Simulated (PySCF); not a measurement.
Gas-phase reaction: MgH2 ⇌ Mg + H2

Energies from PySCF (xtb for GFN2), thermal terms from the rigid-rotor harmonic-oscillator model, ideal gas at 1 bar. † marks an energy on the PBE0/def2-TZVP geometry and frequencies; other levels use their own. CCSD(T) freezes the core. 6-31G* has spherical d functions here. All species are closed-shell singlets. B3LYP is the form with VWN-RPA correlation. For Mg the outer core is correlated in a valence basis, which is rough. MgH2: computed as isolated molecules; such fragments, hydroxides, amides, oligomers or adducts are transient or little studied in the gas. CCSD(T) isn't extrapolated to the basis-set limit; its ΔH°(298 K) is -18.6 kJ in def2-SVP and -17.4 kJ in def2-TZVPP. The harmonic model lacks anharmonicity and excited electronic states, which grow with temperature; levels with a mode under 35 cm⁻¹ are left out.

ΔH° and ΔS° at 298 K: B3LYP/6-31G* -13 kJ, 85 J/K; CCSD(T)/def2-SVP† -19 kJ, 85 J/K; GFN2-xTB 284 kJ, 80 J/K.

Question: With the heat capacities included, give log10 K (1 bar) at 1200, 1400, 1600, 1800, 2000 K from B3LYP/6-31G*, CCSD(T)/def2-SVP†, GFN2-xTB.

Answer: 
```csv
T (K),B3LYP/6-31G*,CCSD(T)/def2-SVP†,GFN2-xTB
1200,5.1,5.3,-8.2
1400,5.0,5.2,-6.4
1600,4.9,5.1,-5.1
1800,4.8,5.0,-4.1
2000,4.8,4.9,-3.3
```
